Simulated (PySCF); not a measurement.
Gas-phase reaction: 2 SiH₄ + C₅H₈ (cyclic) = 2 CH₃SiH₂ + C₃H₆ (cyclic)

Computed with PySCF and rigid-rotor harmonic-oscillator thermochemistry at 1 bar. † marks an energy on the PBE0/def2-TZVP geometry and frequencies; other levels use their own. CCSD(T) freezes the core. 6-31G* has spherical d functions here. Open shells (unrestricted): CH₃SiH₂ (multiplicity 2); the rest are closed-shell singlets. B3LYP is the form with VWN-RPA correlation. CH₃SiH₂: computed as isolated molecules; such fragments, hydroxides, amides, oligomers or adducts are transient or little studied in the gas. CCSD(T) isn't extrapolated to the basis-set limit.

B3LYP/def2-TZVP† gives ΔH°(298 K) = 225 kJ.

### Question
What do HF/6-31G*, CCSD(T)/def2-SVP†, B3LYP/6-31G* give?

### Answer
HF/6-31G*: 185 kJ; CCSD(T)/def2-SVP†: 253 kJ; B3LYP/6-31G*: 230 kJ. For scale, ΔH°(298 K) is 225 kJ at this level, 244 kJ at ωB97M-V/def2-TZVP†, and runs from 185 to 415 kJ over the 18 levels computed.
